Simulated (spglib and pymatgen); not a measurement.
```cif
data_O12Sc4Tb4
_chemical_formula_sum 'Tb4 Sc4 O12'
_space_group_name_H-M_alt 'Pnma'
_space_group_IT_number 62
_space_group_name_Hall '-P 2ac 2n'
_cell_length_a 5.73025
_cell_length_b 7.93212
_cell_length_c 5.43956
_cell_angle_alpha 90.000
_cell_angle_beta 90.000
_cell_angle_gamma 90.000
loop_
_space_group_symop_operation_xyz
  'x, y, z'
  '-x, -y, -z'
  '-x+1/2, -y, z+1/2'
  'x+1/2, y, -z+1/2'
  'x+1/2, -y+1/2, -z+1/2'
  '-x+1/2, y+1/2, z+1/2'
  '-x, y+1/2, -z'
  'x, -y+1/2, z'
loop_
_atom_site_label
_atom_site_type_symbol
_atom_site_symmetry_multiplicity
_atom_site_Wyckoff_symbol
_atom_site_fract_x
_atom_site_fract_y
_atom_site_fract_z
_atom_site_occupancy
Tb1 Tb 4 c 0.43770 0.25000 0.48010 1
Sc1 Sc 4 b 0.00000 0.00000 0.50000 1
O1 O 8 d 0.19457 0.06729 0.19169 1
O2 O 4 c 0.05491 0.25000 0.62854 1
```

Task: With the formal charges Tb +3, Sc +3, O -2, give the electrostatic site potentials and the Ewald energy per formula unit.

Result: Ewald energy -163.39 eV per TbScO3 (-15765 kJ/mol). Potentials: Tb (4c) -29.93 V, Sc (4b) -34.01 V, O (8d) 22.46 V, O (4c) 22.55 V (zero of potential: the cell average). This is the point-charge term alone, without repulsion, polarisation or covalency.

Coordinates from mp-31119 of the Materials Project (computed, not measured). (spglib and pymatgen; tolerance 0.01 Å.)
